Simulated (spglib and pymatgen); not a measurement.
```yaml
crystal:
  lattice:
    - [5.97514, 0.00000, 0.00000]
    - [0.00000, 6.01243, 0.00000]
    - [-5.89168, 0.00000, 8.48094]
  atoms:
    - { symbol: K, position: [0.50000, 0.50000, 0.00000] }
    - { symbol: K, position: [0.50000, 0.00000, 0.50000] }
    - { symbol: K, position: [0.24293, 0.02831, 0.74906] }
    - { symbol: K, position: [0.75707, 0.97169, 0.25094] }
    - { symbol: K, position: [0.75707, 0.52831, 0.75094] }
    - { symbol: K, position: [0.24293, 0.47169, 0.24906] }
    - { symbol: Al, position: [0.00000, 0.50000, 0.50000] }
    - { symbol: Al, position: [0.00000, 0.00000, 0.00000] }
    - { symbol: H, position: [0.13118, 0.26177, 0.46423] }
    - { symbol: H, position: [0.86882, 0.73823, 0.53577] }
    - { symbol: H, position: [0.86882, 0.76177, 0.03577] }
    - { symbol: H, position: [0.13118, 0.23823, 0.96423] }
    - { symbol: H, position: [0.79261, 0.17113, 0.02908] }
    - { symbol: H, position: [0.20739, 0.82887, 0.97092] }
    - { symbol: H, position: [0.20739, 0.67113, 0.47092] }
    - { symbol: H, position: [0.79261, 0.32887, 0.52908] }
    - { symbol: H, position: [0.26198, 0.01946, 0.20298] }
    - { symbol: H, position: [0.73802, 0.98054, 0.79702] }
    - { symbol: H, position: [0.73802, 0.51946, 0.29702] }
    - { symbol: H, position: [0.26198, 0.48054, 0.70298] }
```

Question: Give it as an XYZ file.

Answer: 
```xyz
20
Lattice="5.9751 0.0000 0.0000 0.0000 6.0124 0.0000 -5.8917 0.0000 8.4809" Properties=species:S:1:pos:R:3 pbc="T T T"
K      2.9876     3.0062     0.0000
K      0.0417     0.0000     4.2405
K     -2.9617     0.1702     6.3527
K      3.0451     5.8422     2.1282
K      0.0993     3.1764     6.3687
K     -0.0158     2.8360     2.1123
Al    -2.9458     3.0062     4.2405
Al     0.0000     0.0000     0.0000
H     -1.9513     1.5739     3.9371
H      2.0347     4.4386     4.5438
H      4.9806     4.5801     0.3034
H     -4.8971     1.4323     8.1776
H      4.5646     1.0289     0.2466
H     -4.4812     4.9835     8.2343
H     -1.5353     4.0351     3.9938
H      1.6188     1.9773     4.4871
H      0.3695     0.1170     1.7215
H     -0.2860     5.8954     6.7595
H      2.6598     3.1232     2.5190
H     -2.5764     2.8892     5.9619
```

Structure: Materials Project mp-24034, relaxed with DFT. Worked out with spglib and pymatgen to 0.01 Å.
